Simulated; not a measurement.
## Quick settings and what they miss: TiB (P1, 8 atoms in the cell)

Self-consistent single point.

```yaml
crystal:
  lattice:
    - [6.10636, 0.00000, 0.00000]
    - [0.00000, 3.05025, 0.00000]
    - [0.00000, 0.00000, 4.55887]
  atoms:
    - { symbol: Ti, position: [0.67905, 0.24381, 0.37720] }
    - { symbol: Ti, position: [0.32369, 0.75489, 0.61301] }
    - { symbol: Ti, position: [0.82247, 0.74677, 0.87753] }
    - { symbol: Ti, position: [0.18306, 0.24449, 0.12408] }
    - { symbol: B, position: [0.52801, 0.25352, 0.90766] }
    - { symbol: B, position: [0.46747, 0.74910, 0.09714] }
    - { symbol: B, position: [0.96769, 0.76020, 0.40360] }
    - { symbol: B, position: [0.02855, 0.24722, 0.59979] }
```

Method of the run: r2SCAN, PAW files made with PBE (plane waves).

Base settings: basis.ecutwfc = 500 eV; kpoints.mp_grid.grid = 3 6 4; hamiltonian.xc = r2scan; hamiltonian.pseudopotentials = {kind: paw} (the program's default PAW files); scf.occupations.method = methfessel_paxton; scf.occupations.width = 0.2 eV.

Tight run (finer mesh or higher cutoff; not a proven limit): basis.ecutwfc: 500 eV → 700 eV; kpoints.mp_grid.grid: 3 6 4 → 5 9 6; scf.convergence.dr2_threshold: default (1e-07 eV) → 1e-09 eV. It gave Fermi level (on the code's own zero) 13.90 eV; pressure 0.17 GPa; largest force (vector length) 0.740 eV/Å.

Quick runs, as changes from the base:
- A: the base itself
- B: basis.ecutwfc: 500 eV → 250 eV; kpoints.mp_grid.grid: 3 6 4 → 1 1 1; hamiltonian.xc: r2scan → lda; scf.occupations.method: methfessel_paxton → cold; scf.occupations.width: 0.2 eV → 0.272 eV; kpoints.mp_grid.shift: default → 0.5 0.5 0.5 [LDA (PW92)]
- C: basis.ecutwfc: 500 eV → 300 eV; kpoints.mp_grid.grid: 3 6 4 → 3 3 3; scf.occupations.width: 0.2 eV → 0.5 eV
- D: basis.ecutwfc: 500 eV → 420 eV; kpoints.mp_grid.grid: 3 6 4 → 4 4 4; hamiltonian.xc: r2scan → lda; scf.occupations.method: methfessel_paxton → fermi_dirac [LDA (PW92)]
- E: basis.ecutwfc: 500 eV → 250 eV; kpoints.mp_grid.grid: 3 6 4 → 4 4 4

Energies are extrapolated to zero smearing width, which holds to low order in the width alone.

Dashes: energy of B, D, another energy zero; count of B, D, another kind of functional, whose work the count does not hold.

† marks runs with another functional, U, potentials or spin treatment: their distance from the tight run is not a convergence error alone.

The count of work is k-points × plane waves × bands × iterations; it is no time. 

Pressures in the table are the program's without its Pulay estimate, at a fixed set of plane waves; the tight run's value above holds the estimate.

The starting cell comes from a database of computed structures (which also holds hypothetical and non-ambient phases and stackings), without a prior relaxation at this level. Its atoms were displaced at random from the sites of space group no. 62. Spin polarisation is off. Without a gap this mesh is coarse (it stands for a supercell whose shortest vector is 18 Å).

```
run  energy less tight (meV/atom)  pressure less tight (GPa)  largest miss in a force vector (eV/Å)  count of work / tight
---  ----------------------------  -------------------------  -------------------------------------  ---------------------
A                             5.3                       0.00                                  0.042                   0.15
B†                              –                     -39.20                                  0.570                      –
C                            45.1                      -4.66                                  0.122                  0.026
D†                              –                      -8.92                                  0.246                      –
E                           294.5                     -27.73                                  0.197                  0.051
```

Among the runs at the tight run's level, the energy misses run from 5.3 to 294.5 meV/atom.

Left out of this page: 1 run of the series outside the window shown, repeating another row's setting, or not comparable.

Keys are those of the program.
